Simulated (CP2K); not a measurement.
```yaml
crystal:
  lattice:
    - [2.80384, 0.00000, 0.00000]
    - [0.00000, 2.80384, 0.00000]
    - [0.00000, 0.00000, 20.09960]
  atoms:
    - { symbol: Ti, position: [0.50000, 0.50000, 0.34827] }
    - { symbol: Ti, position: [0.50000, 0.50000, 0.55058] }
    - { symbol: Al, position: [0.00000, 0.00000, 0.44942] }
    - { symbol: Al, position: [0.00000, 0.00000, 0.65173] }
```

Method of the run: PBE, GPW, DZVP-MOLOPT-SR-GTH basis, GTH-PBE potentials (GTH_POTENTIALS) (CP2K).

The set-up and first iterations of a CP2K log for a (001) slab of TiAl (cut from a parent of space group no. 123; 4 atoms in the cell):

```
 GLOBAL| Method name                                                        CP2K
 GLOBAL| Project name                                                        run
 GLOBAL| Run type                                                   ENERGY_FORCE

 TOTAL NUMBERS AND MAXIMUM NUMBERS

  Total number of            - Atomic kinds:                                   2
                             - Atoms:                                          4
                             - Shell sets:                                     4
                             - Shells:                                        26
                             - Primitive Cartesian functions:                 20
                             - Cartesian basis functions:                     90
                             - Spherical basis functions:                     78

  Maximum angular momentum of- Orbital basis functions:                        3
   [... lines left out ...]
                        eps_scf:                                        1.00E-06
                        eps_diis:                                       1.00E-01
                        eps_eigval:                                     1.00E-05
                        level_shift [a.u.]:                             0.000000
                        added MOs                                         6    0
                        Mixing method:                            BROYDEN_MIXING
                                                charge density mixing in g-space
                        Smear method:                                FERMI_DIRAC
                        Electronic temperature [K]:                        580.2
                        Electronic temperature [a.u.]:                  1.84E-03
                        Accuracy threshold:                             1.00E-10
                        No outer SCF

 Extrapolation method: initial_guess

 Number of electrons:                                                         30
 Number of occupied orbitals:                                                 15
 Number of molecular orbitals:                                                21

 Number of orbital functions:                                                 78
 Number of independent orbital functions:                                     78
 SCF WAVEFUNCTION OPTIMIZATION

  Step     Update method      Time    Convergence         Total energy    Change
     1 NoMix/Diag. 0.30E+00      -     1.76335870      -121.2934763518 -1.21E+02
     2 Broy./Diag. 0.30E+00      -     0.84044742      -120.0942142893  1.20E+00
     3 Broy./Diag. 0.30E+00      -     0.69627273      -120.8462970793 -7.52E-01
     4 Broy./Diag. 0.30E+00      -     0.06145170      -121.2341032037 -3.88E-01
     5 Broy./Diag. 0.30E+00      -     0.06283515      -120.4960146666  7.38E-01
     6 Broy./Diag. 0.30E+00      -     0.02107717      -120.6201295518 -1.24E-01
```

**Question.** Will this run converge, and how will it end?

**Answer.** The run converged in 26 iterations. Convergence of the loop says nothing yet on basis, mesh or lower states. It ends on: free energy E − TS -3279.4106 eV; Fermi level (on the code's own zero) 1.50 eV; pressure averaged over the cell with its vacuum -1.18 GPa; largest force (vector length) 0.447 eV/Å. The log goes on:

```
   [... 16 lines left out ...]
    23 Broy./Diag. 0.30E+00      -     0.00000630      -120.5161175595  8.60E-06
    24 Broy./Diag. 0.30E+00      -     0.00000364      -120.5161197870 -2.23E-06
    25 Broy./Diag. 0.30E+00      -     0.00000291      -120.5161081810  1.16E-05
    26 Broy./Diag. 0.30E+00      -     0.00000054      -120.5161200237 -1.18E-05
  *** SCF run converged in    26 steps ***

  Overlap energy of the core charge distribution:               0.00000000000000
  Self energy of the core charge distribution:               -225.08194964694701
  Core Hamiltonian energy:                                     56.78979803817798
  Hartree energy:                                              64.00193738612137
  Exchange-correlation energy:                                -16.22413407241206
  Electronic entropic energy:                                  -0.00177172744407
  Fermi energy:                                                 0.05511253061129

  Total energy:                                              -120.51612002371597
  Total energy (extrapolated to T->0):                       -120.51523415999394

 ENERGY| Total FORCE_EVAL ( QS ) energy [hartree]           -120.516118224240955

 FORCES| Atomic forces [hartree/bohr]
 FORCES|   Atom     x               y               z               |f|
   [... lines left out ...]
 FORCES| Total atomic force                                       1.02677110E-04

 STRESS| Analytical stress tensor [bar]
 STRESS|                        x                   y                   z
 STRESS|      x       -1.28243010266E+04   1.20727372396E-05  -9.78395145872E-07
 STRESS|      y        1.20727372396E-05  -1.28243010267E+04  -9.76166452645E-07
 STRESS|      z       -9.78395145872E-07  -9.76166452645E-07  -9.83319710773E+03
 STRESS| 1/3 Trace                                            -1.18272663870E+04
```

For comparison: a first run was changed to give this one (lattice scaled in the plane by 0.98), and from it to this one the free energy falls by 22.5 meV/atom and the largest force goes from 0.462 to 0.447 eV/Å.

The starting cell comes from a database of computed structures (which also holds hypothetical and non-ambient phases and stackings), without a prior relaxation at this level. The slab is cut from that crystal, and its faces are unrelaxed. Its lattice was rescaled in the plane by a random factor within 2.5 % of one. For this run, on top of that: lattice scaled in the plane by 0.98. Spin polarisation is off. The two faces of this cut differ, and no dipole correction was used. Values carry the incompleteness of an atom-centred basis.

The run was DFT PBE, GPW, DZVP-MOLOPT-SR-GTH basis, GTH-PBE potentials (GTH_POTENTIALS). Main settings of its input:

| setting | value |
|---|---|
| CUTOFF | 600 Ry |
| REL_CUTOFF | 50 Ry |
| SMEAR/METHOD | FERMI_DIRAC |
| ELECTRONIC_TEMPERATURE | 580.23 K |
| KPOINTS/SCHEME | MONKHORST-PACK 8 8 1 |
| GAMMA_CENTERED | T |
| XC_FUNCTIONAL | PBE |
| Ti/BASIS_SET | DZVP-MOLOPT-SR-GTH-q12 |
| Ti/POTENTIAL | GTH-PBE-q12 |
| Al/BASIS_SET | DZVP-MOLOPT-SR-GTH-q3 |
| Al/POTENTIAL | GTH-PBE-q3 |
| METHOD | GPW |
